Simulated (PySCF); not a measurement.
Gas-phase reaction: SiF₄ + SiCl₃ + Cl → 2 SiCl₂F₂

Energies from PySCF (xtb for GFN2), thermal terms from the rigid-rotor harmonic-oscillator model, ideal gas at 1 bar. † marks an energy on the PBE0/def2-TZVP geometry and frequencies; other levels use their own. CCSD(T) freezes the core. 6-31G* has spherical d functions here. Open shells (unrestricted): SiCl₃ (multiplicity 2), Cl (multiplicity 2, electronic degeneracy 6); the rest are closed-shell singlets. GFN2 has no spin-polarisation term. Spin-orbit splitting is ignored; it lowers the true energy and changes the entropy of Cl. B3LYP is the form with VWN-RPA correlation. CCSD(T) isn't extrapolated to the basis-set limit; its ΔH°(298 K) is -419.8 kJ in def2-SVP and -441.1 kJ in def2-TZVPP. The harmonic model lacks anharmonicity and excited electronic states, which grow with temperature; levels with a mode under 35 cm⁻¹ are left out.

| level | ΔE electronic, kJ | ΔH°(298 K), kJ | ΔS°(298 K), J/K | ΔG°(600 K), kJ |
|---|---|---|---|---|
| B3LYP/def2-TZVP† | -425 | -422 | -126 | -346 |
| CCSD(T)/def2-SVP† | -423 | -420 | -126 | -344 |
| GFN2-xTB | -398 | -396 | -123 | -322 |
| HF/6-31G* | -330 | -327 | -127 | -250 |
| PBE/def2-TZVP† | -442 | -439 | -126 | -364 |
| LDA/def2-TZVP† | -509 | -506 | -126 | -430 |
ΔH° is lowest at LDA/def2-TZVP† and highest at HF/6-31G*. No reference value is set beside these.
